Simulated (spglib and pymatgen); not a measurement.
```
CELL_PARAMETERS angstrom
      9.88622     0.00000     0.00000
     -4.94311     8.56172     0.00000
      0.00000     0.00000     3.89728
ATOMIC_POSITIONS crystal
  Ho 0.33333 0.66667 0.24802
  Ho 0.66667 0.33333 0.75198
  As 0.00000 0.00000 0.50000
  As 0.40592 0.11821 0.24925
  As 0.59408 0.88179 0.75075
  As 0.88179 0.28772 0.24925
  As 0.11821 0.71228 0.75075
  As 0.71228 0.59408 0.24925
  As 0.28772 0.40592 0.75075
  Rh 0.44868 0.38134 0.25082
  Rh 0.55132 0.61866 0.74918
  Rh 0.61866 0.06735 0.25082
  Rh 0.38134 0.93265 0.74918
  Rh 0.93265 0.55132 0.25082
  Rh 0.06735 0.44868 0.74918
  Rh 0.14964 0.88584 0.24566
  Rh 0.85036 0.11416 0.75434
  Rh 0.11416 0.26381 0.24566
  Rh 0.88584 0.73619 0.75434
  Rh 0.73619 0.85036 0.24566
  Rh 0.26381 0.14964 0.75434
```

Q: Convert this structure to an XYZ file.

A: 
```xyz
21
Lattice="9.8862 0.0000 0.0000 -4.9431 8.5617 0.0000 0.0000 0.0000 3.8973" Properties=species:S:1:pos:R:3 pbc="T T T"
Ho     0.0000     5.7078     0.9666
Ho     4.9431     2.8539     2.9307
As     0.0000     0.0000     1.9486
As     3.4287     1.0121     0.9714
As     1.5144     7.5497     2.9259
As     7.2954     2.4633     0.9714
As    -2.3523     6.0984     2.9259
As     4.1052     5.0863     0.9714
As     0.8379     3.4754     2.9259
Rh     2.5508     3.2649     0.9775
Rh     2.3923     5.2968     2.9198
Rh     5.7833     0.5766     0.9775
Rh    -0.8402     7.9851     2.9198
Rh     6.4952     4.7202     0.9775
Rh    -1.5521     3.8415     2.9198
Rh    -2.8994     7.5843     0.9574
Rh     7.8425     0.9774     2.9399
Rh    -0.1754     2.2586     0.9574
Rh     5.1185     6.3031     2.9399
Rh     3.0748     7.2805     0.9574
Rh     1.8683     1.2812     2.9399
```

Coordinates from mp-1224190 of the Materials Project (computed, not measured). By spglib and pymatgen, symprec 0.01 Å.
